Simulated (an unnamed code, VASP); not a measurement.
# Zr2NF2 in two plane-wave programs, part 2 of 2

Wanted: the spread between two codes on one cell, functional and k mesh. Of the first pair: The structure shown is the start of the unnamed-code relaxation below; VASP solves that cell, so the two are compared at the walk's first step.

VASP 6.6.1 and the unnamed code.

So far. Step 3 (VASP: single point, PBE, start cell, pair 1): The run ends at a pressure of 1.09 GPa, with forces up to 2.3 eV/Å. Step 6 (VASP: single point, PBE, relaxed cell, pair 2): The run ends at a pressure of 0.01 GPa, with forces up to 0.017 eV/Å.

## 8. The unnamed code: relaxation, PBE

Level of this step: the unnamed code beside VASP: Kohn-Sham DFT, plane waves, PBE (unnamed code).

The two programs are compared at the cell with which this relaxation starts, whose forces are those of its first step.

The structure compared here is the start of the unnamed-code relaxation; VASP solves that cell, so the two are compared at the walk's first step.

input.yaml reads:

```yaml
crystal:
  lattice:
    - [3.3000078076, 0.0, 0.0]
    - [-1.6500039038, 2.8578905941, 0.0]
    - [0.0, 0.0, 33.2]
  atoms:
    - { symbol: "N", position: [0.0, 0.0, 0.3012048193] }
    - { symbol: Zr, position: [0.3333333333, 0.6666666667, 0.3361284728] }
    - { symbol: Zr, position: [0.6666666667, 0.3333333333, 0.2662811658] }
    - { symbol: F, position: [0.6666666667, 0.3333333333, 0.3761034954] }
    - { symbol: F, position: [0.3333333333, 0.6666666667, 0.2263061431] }
  periodic: [true, true, false]
kpoints:
  mp_grid: { grid: [12, 12, 1] }
hamiltonian:
  xc: pbe
  pseudopotentials: { kind: paw, paw: { folder: soft_1 } }
scf:
  occupations: { method: gaussian, width: 0.1 }
output:
  forces: true
  stress: true
  eigenvalues: true
relax:
  adjacent_minimum: "off"
  f_tol: 0.005
  max_steps: 80
  cell: { stress_2d_tol: 0.02 }
```

The run is started by

```bash
dft run input.yaml --threads 4 --pin off --max-ram 16384MiB --backend cpu --events-out ev --progress --plain --runs-dir out
```

Numbers of over 12 decimals in the logs are rounded to 6 here.

What it wrote:

```text
[...]
Crystal: 5 atoms, lattice volume = 313.111 Å³
Basis set: ecut = 420 eV, 6243 PW (Γ), exchange–correlation on 48×48×450 points (8 copies of the dense FFT grid, shifted against one another)
Bands: 27, of which v1, the nominal top of the filled ones, is band 22 counted from 1 (21 counted from 0)
Symmetry: 12 space group operations
[...]
k-points: 19 of 144
[...]
cell:  # Å, volume = 312.9242 Å³
    - [3.299022, 0.0, 0]
    - [-1.649511, 2.857037, 0]
    - [0, 0, 33.2]
  atoms:
    - { symbol: N, position: [0, 0.0, 0.30120481928] }
    - { symbol: Zr, position: [0.333333, 0.666667, 0.336176] }
    - { symbol: Zr, position: [0.666667, 0.333333, 0.266233] }
    - { symbol: F, position: [0.666667, 0.333333, 0.376131] }
    - { symbol: F, position: [0.333333, 0.666667, 0.226279] }
[key lines of the parts left out:]
SCF converged after 6 iterations
Free energy (F): -10375.238784 eV
Fermi energy:    -3.593360 eV
P = ½ c Tr σ = -0.0175 N/m
```

The job ended after 11 s (4 threads of Arm Neoverse V2, shared host; peak memory 0.7 GiB).

## 9. VASP: single point, PBE, start cell, pair 3

The same cell, functional, mesh and smearing now go to VASP, with its own data sets.

INCAR reads:

```
SYSTEM = Zr2NF2
PREC = Accurate
ENCUT = 520
EDIFF = 1E-06
NELM = 120
ISMEAR = 0
SIGMA = 0.1
LREAL = .FALSE.
ALGO = Normal
GGA = PE
NBANDS = 27
LASPH = .TRUE.
LORBIT = 11
LWAVE = .FALSE.
LCHARG = .FALSE.
ISIF = 2
LDIPOL = .TRUE.
IDIPOL = 3
DIPOL = 0.5 0.5 0.301
LVHAR = .TRUE.
GGA_COMPAT = .FALSE.
NELMDL = -8
KPAR = 2
```

POSCAR reads:

```
Zr2NF2
1.0
    3.3000080000      0.0000000000      0.0000000000
   -1.6500040000      2.8578910000      0.0000000000
    0.0000000000      0.0000000000     33.2000000000
N Zr F
1 2 2
Direct
    0.0000000000      0.0000000000      0.3012048193
    0.3333332167      0.6666664334      0.3361284639
    0.6666666083      0.3333332167      0.2662811747
    0.6666666083      0.3333332167      0.3761034940
    0.3333332167      0.6666664334      0.2263061446
```

KPOINTS reads:

```
Automatic mesh
0
Gamma
12 12 1
0 0 0
```

Potentials, in the order of the species: N, Zr_sv and F (PBE family, release 64).

The run is started by

```bash
mpirun -np 2 vasp_std
```

What it wrote:

```text
[... set-up lines as in an earlier step ...]
 entering main loop
       N       E                     dE             d eps       ncg     rms          rms(c)
DAV:   1     0.455191950524E+03    0.45519E+03   -0.20700E+04  1274   0.127E+03
DAV:   2     0.703945666721E+01   -0.44815E+03   -0.44182E+03  1331   0.358E+02
DAV:   3    -0.449075741700E+02   -0.51947E+02   -0.51641E+02  1478   0.119E+02
DAV:   4    -0.475151255767E+02   -0.26076E+01   -0.25806E+01  1619   0.254E+01
[...]
DAV:  24    -0.413963635621E+02   -0.42697E-05   -0.14749E-07   924   0.177E-03    0.271E-04
DAV:  25    -0.413963657197E+02   -0.21577E-05   -0.74934E-08   913   0.102E-03    0.195E-04
DAV:  26    -0.413963661301E+02   -0.41037E-06   -0.19205E-08   827   0.671E-04
   1 F= -.41396366E+02 E0= -.41390355E+02  d E =-.120227E-01
```

From OUTCAR (step 9):

```text
  Total        0.0207013      0.0207013      0.0275322      0.0000000      0.0000000     -0.0000000
  in kB        0.1059277      0.1059277      0.1408810      0.0000000      0.0000000     -0.0000000
  external PRESSURE =       0.1175788 kB  Pullay stress =       0.0000000 kB

 POSITION                                       TOTAL-FORCE (eV/Angst)
 -----------------------------------------------------------------------------------
      0.00000      0.00000     10.00000         0.000000      0.000000     -0.000000
     -0.00000      1.90526     11.15947        -0.000000      0.000000      0.049291
      1.65000      0.95263      8.84054         0.000000      0.000000     -0.049291
      1.65000      0.95263     12.48664         0.000000      0.000000      0.006261
     -0.00000      1.90526      7.51336        -0.000000     -0.000000     -0.006261
 -----------------------------------------------------------------------------------
    total drift:                                0.000001      0.003378     -0.000057

  FREE ENERGIE OF THE ION-ELECTRON SYSTEM (eV)
  ---------------------------------------------------
  free  energy   TOTEN  =       -41.3963661301 eV

  energy  without entropy=      -41.3843434438  energy(sigma->0) =      -41.39035479

[... 3 further parts left out ...]
[key lines of the parts left out:]
E-fermi :  -0.9578
```

The run ends at a pressure of 0.01 GPa, with forces up to 0.049 eV/Å.

## 10. Differences

What differs besides the data sets and the points named for the pairs above, as far as they apply: the cutoff is 420 eV in the unnamed code and 520 eV in VASP. Total energies have different zeros and are not compared.

The largest component of a force difference here is 16 meV/Å. Where the cell holds vacuum, a pressure given here is an average over it and none of the material.

## 11. Summary of results

| Item | Value |
| --- | --- |
| r.m.s. force difference (single point, PBE, start cell, pair 1) | 0.81 % of the r.m.s. force |
| r.m.s. force difference (single point, PBE, relaxed cell, pair 2) | 7.6 meV/Å |
| r.m.s. force difference (single point, PBE, start cell, pair 3) | 7.6 meV/Å |

**Reading.** The r.m.s. force difference is 7.6 meV/Å (single point, PBE, relaxed cell, pair 2), within the 12 meV/Å picked in this series as the mark of a large difference. 3 further pairs of this series are not shown here. Such differences can come from data sets, numerical settings and the points named under the comparisons, not from the functional's error against experiment.

[Lines on the potential files, build, host, timing and source positions are cut from VASP's logs without a mark.]

[Logs are printed without paths, hosts, clocks, repeated set-up lines and the standing remarks that a program may print on its own settings, such as how far it seeks lower states.]

[Hosts, paths, dates, database ids (printed as entryN), source tags and the programs' standing remarks are cut or masked in the printed files.]

[VASP runs that did not converge can be left out without a line of their own.]
